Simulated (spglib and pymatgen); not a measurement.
BaMo$_{2}$(PO$_{4}$)$_{3}$: trigonal, a = 8.7617 Å, b = 8.7617 Å, c = 24.2350 Å, α = 90.00°, β = 90.00°, γ = 120.00°.

Task: Compute d for (3 -1 -1) and (1 -2 3) and their interplanar angle.

Result: d(3 -1 -1) = 2.848 Å, d(1 -2 3) = 3.851 Å, angle between normals 76.7°; both lie in the zone [-1 -2 -1].

Task: Compute d for (331) and (2 1 -2) and their interplanar angle.

Result: d(331) = 1.458 Å, d(2 1 -2) = 2.791 Å, angle between normals 19.9°; both lie in the zone [-7 8 -3].

Task: Give the spacings of the planes (2 -1 2) and (3 -2 -1) and the angle between them.

Result: d(2 -1 2) = 4.120 Å, d(3 -2 -1) = 2.848 Å, angle between normals 28.7°; both lie in the zone [5 8 -1].

The structure is the DFT-relaxed one (GGA, GGA+U or r2SCAN) of Materials Project entry mp-541255. (spglib and pymatgen; tolerance 0.01 Å.)
